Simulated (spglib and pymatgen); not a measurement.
Space group Pnma (No. 62); a = 18.933 Å, b = 4.711 Å, c = 7.539 Å, α = 90.00°, β = 90.00°, γ = 90.00°

| atom | site | symmetry | x | y | z |
|---|---|---|---|---|---|
| Nd | 4c | .m. | 0.3579 | 0.2500 | 0.0260 |
| In | 4c | .m. | 0.1881 | 0.2500 | 0.2363 |
| In | 4c | .m. | 0.4321 | 0.2500 | 0.4887 |
| In | 4c | .m. | 0.1850 | 0.2500 | 0.8265 |
| In | 4c | .m. | 0.0356 | 0.2500 | 0.3547 |
| Au | 4c | .m. | 0.2186 | 0.7500 | 0.0341 |
| Au | 4c | .m. | 0.0392 | 0.2500 | 0.7438 |

Primitive lattice vectors (Å):
```
18.9334   0.0000   0.0000
 0.0000   4.7106   0.0000
 0.0000   0.0000   7.5394
```

**Question.** Compute the reciprocal basis b1, b2, b3 (a_i·b_j = 2π δ_ij).

**Answer.** rows in 1/Å:
```
0.3319  0.0000  0.0000
0.0000  1.3339  0.0000
0.0000  0.0000  0.8334
```

Zone volume 0.3689 Å⁻³.

**Question.** How many irreducible k-points remain of a Γ-centred 4×10×6 mesh, with time reversal?

**Answer.** 72 of 240.

Coordinates from mp-607126 of the Materials Project (computed, not measured). By spglib and pymatgen, symprec 0.01 Å.
